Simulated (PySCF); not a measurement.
Gas-phase reaction: BH2Cl + 2 HCl ⇌ BCl3 + 4 H

Computed with PySCF and rigid-rotor harmonic-oscillator thermochemistry at 1 bar. † marks an energy on the PBE0/def2-TZVP geometry and frequencies; other levels use their own. 6-31G* has spherical d functions here. Open shells (unrestricted): H (multiplicity 2); the rest are closed-shell singlets. B3LYP is the form with VWN-RPA correlation. BH2Cl: computed as isolated molecules; such fragments, hydroxides, amides, oligomers or adducts are transient or little studied in the gas. The harmonic model lacks anharmonicity and excited electronic states, which grow with temperature; levels with a mode under 35 cm⁻¹ are left out.

ΔH° and ΔS° at 298 K: B3LYP/6-31G* 719 kJ, 140 J/K; HF/6-31G* 523 kJ, 139 J/K; HF/def2-TZVP† 556 kJ, 141 J/K.

Q: With the heat capacities included, give log10 K (1 bar) at 600, 1400, 1600, 1800, 2000 K from B3LYP/6-31G*, HF/6-31G*, HF/def2-TZVP†.

A: 
| T (K) | B3LYP/6-31G* | HF/6-31G* | HF/def2-TZVP† |
|---|---|---|---|
| 600 | -54.8 | -37.8 | -40.5 |
| 1400 | -17.8 | -10.5 | -11.7 |
| 1600 | -14.2 | -7.8 | -8.9 |
| 1800 | -11.4 | -5.8 | -6.7 |
| 2000 | -9.2 | -4.1 | -4.9 |
